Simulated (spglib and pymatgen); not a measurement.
# Ba(RhPb2)3 in Cmcm

Space group Cmcm (No. 63); a = 8.3123 Å, b = 27.3147 Å, c = 4.5649 Å, α = β = γ = 90.00°

| atom | site | symmetry | x | y | z |
|---|---|---|---|---|---|
| Ba | 4c | m2m | 0.0000 | 0.5896 | 0.2500 |
| Rh | 8g | ..m | 0.1893 | 0.2171 | 0.2500 |
| Rh | 4c | m2m | 0.0000 | 0.0376 | 0.2500 |
| Pb | 8g | ..m | 0.2009 | 0.0453 | 0.7500 |
| Pb | 8g | ..m | 0.1990 | 0.3279 | 0.2500 |
| Pb | 4c | m2m | 0.0000 | 0.7491 | 0.2500 |
| Pb | 4c | m2m | 0.0000 | 0.1350 | 0.2500 |

Task: Generate every atomic position in the conventional cell.

Result: 40 atoms, in fractional coordinates:

| atom | x | y | z |
|---|---|---|---|
| Ba | 0.0000 | 0.4104 | 0.7500 |
| Ba | 0.0000 | 0.5896 | 0.2500 |
| Ba | 0.5000 | 0.0896 | 0.2500 |
| Ba | 0.5000 | 0.9104 | 0.7500 |
| Rh | 0.1893 | 0.2171 | 0.2500 |
| Rh | 0.1893 | 0.7829 | 0.7500 |
| Rh | 0.3107 | 0.2829 | 0.7500 |
| Rh | 0.3107 | 0.7171 | 0.2500 |
| Rh | 0.6893 | 0.2829 | 0.7500 |
| Rh | 0.6893 | 0.7171 | 0.2500 |
| Rh | 0.8107 | 0.2171 | 0.2500 |
| Rh | 0.8107 | 0.7829 | 0.7500 |
| Rh | 0.0000 | 0.0376 | 0.2500 |
| Rh | 0.0000 | 0.9624 | 0.7500 |
| Rh | 0.5000 | 0.4624 | 0.7500 |
| Rh | 0.5000 | 0.5376 | 0.2500 |
| Pb | 0.2009 | 0.0453 | 0.7500 |
| Pb | 0.2009 | 0.9547 | 0.2500 |
| Pb | 0.2991 | 0.4547 | 0.2500 |
| Pb | 0.2991 | 0.5453 | 0.7500 |
| Pb | 0.7009 | 0.4547 | 0.2500 |
| Pb | 0.7009 | 0.5453 | 0.7500 |
| Pb | 0.7991 | 0.0453 | 0.7500 |
| Pb | 0.7991 | 0.9547 | 0.2500 |
| Pb | 0.1990 | 0.3279 | 0.2500 |
| Pb | 0.1990 | 0.6721 | 0.7500 |
| Pb | 0.3010 | 0.1721 | 0.7500 |
| Pb | 0.3010 | 0.8279 | 0.2500 |
| Pb | 0.6990 | 0.1721 | 0.7500 |
| Pb | 0.6990 | 0.8279 | 0.2500 |
| Pb | 0.8010 | 0.3279 | 0.2500 |
| Pb | 0.8010 | 0.6721 | 0.7500 |
| Pb | 0.0000 | 0.2509 | 0.7500 |
| Pb | 0.0000 | 0.7491 | 0.2500 |
| Pb | 0.5000 | 0.2491 | 0.2500 |
| Pb | 0.5000 | 0.7509 | 0.7500 |
| Pb | 0.0000 | 0.1350 | 0.2500 |
| Pb | 0.0000 | 0.8650 | 0.7500 |
| Pb | 0.5000 | 0.3650 | 0.7500 |
| Pb | 0.5000 | 0.6350 | 0.2500 |

Coordinates from mp-30432 of the Materials Project (computed, not measured). By spglib and pymatgen, symprec 0.01 Å.
